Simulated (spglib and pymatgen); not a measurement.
Space group C2/m (No. 12); a = 12.372 Å, b = 3.752 Å, c = 5.819 Å, α = 90.00°, β = 111.01°, γ = 90.00°

```
atom  site  symmetry       x       y       z
----  ----  --------  ------  ------  ------
Ca      4i         m  0.1051  0.0000  0.8296
Mg      4i         m  0.3517  0.0000  0.6383
```

Task: List the strongest reflections for Cu Kα radiation (λ = 1.54184 Å).

Result: Simulated powder pattern, Cu Kα, λ = 1.54184 Å (kinematic, ideal powder, no thermal factors, no anomalous dispersion; the 30 strongest lines at most, above 1 %, up to 2θ = 90°):

```tsv
2θ (°)	d (Å)	I/Imax (%)	hkl
24.96	3.568	15	(110)
26.24	3.396	15	(201)
28.36	3.146	5.1	(-1 1 1)
29.37	3.041	16	(-4 0 1)
30.96	2.889	50	(-2 0 2)
30.97	2.887	43	(400)
31.48	2.841	100	(111)
32.98	2.716	7.8	(002)
33.30	2.691	85	(-3 1 1)
40.91	2.206	4.0	(-3 1 2)
41.50	2.176	16	(202)
46.15	1.967	12	(510)
47.07	1.931	11	(-6 0 2)
48.53	1.876	15	(020)
53.48	1.713	6.3	(-3 1 3)
53.65	1.708	3.8	(312)
54.21	1.692	14	(-1 1 3)
54.23	1.692	10	(511)
57.72	1.597	11	(-5 1 3)
57.74	1.597	12	(-7 1 1)+(-4 2 1)
58.68	1.573	14	(-2 2 2)
58.69	1.573	12	(420)
59.47	1.554	7.6	(-7 1 2)
59.78	1.547	4.6	(113)
60.13	1.539	4.7	(-8 0 1)
65.73	1.421	7.2	(222)
66.68	1.403	4.2	(512)
69.92	1.345	5.8	(-6 2 2)
79.79	1.202	5.5	(131)
80.78	1.190	8.9	(-3 3 1)+(-8 2 1)
```

Coordinates from mp-1039350 of the Materials Project (computed, not measured). Worked out with spglib and pymatgen to 0.01 Å.
